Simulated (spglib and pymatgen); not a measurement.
```cif
data_Ba4Ge4Pt4
_chemical_formula_sum 'Ba4 Ge4 Pt4'
_space_group_name_H-M_alt 'P213'
_space_group_IT_number 198
_space_group_name_Hall 'P 2ac 2ab 3'
_cell_length_a 6.80507
_cell_length_b 6.80507
_cell_length_c 6.80507
_cell_angle_alpha 90.000
_cell_angle_beta 90.000
_cell_angle_gamma 90.000
loop_
_atom_site_label
_atom_site_type_symbol
_atom_site_symmetry_multiplicity
_atom_site_Wyckoff_symbol
_atom_site_fract_x
_atom_site_fract_y
_atom_site_fract_z
_atom_site_occupancy
Ba1 Ba 4 a 0.13629 0.13629 0.13629 1
Ge1 Ge 4 a 0.84352 0.84352 0.84352 1
Pt1 Pt 4 a 0.40943 0.40943 0.40943 1
```

### Question
Describe the stacking of atomic layers parallel to (111) and the surface mesh of an ideal cut.

### Answer
Surface mesh 9.624 Å × 9.624 Å, angle 120.0°, area 80.21 Å². The stacking repeats (up to a lateral shift) every 3.929 Å. Layers (atoms within 0.1 Å grouped), per mesh:

```
layer  height (Å)  atoms  gap to next (Å)
-----  ----------  -----  ---------------
1            0.00    Ge3             0.28
2            0.28     Pt             0.71
3            0.99     Ba             0.48
4            1.47     Ge             0.24
5            1.71    Pt3             1.07
6            2.78    Ba3             1.15
```

The structure is the DFT-relaxed one (GGA, GGA+U or r2SCAN) of Materials Project entry mp-22151. By spglib and pymatgen, symprec 0.01 Å.
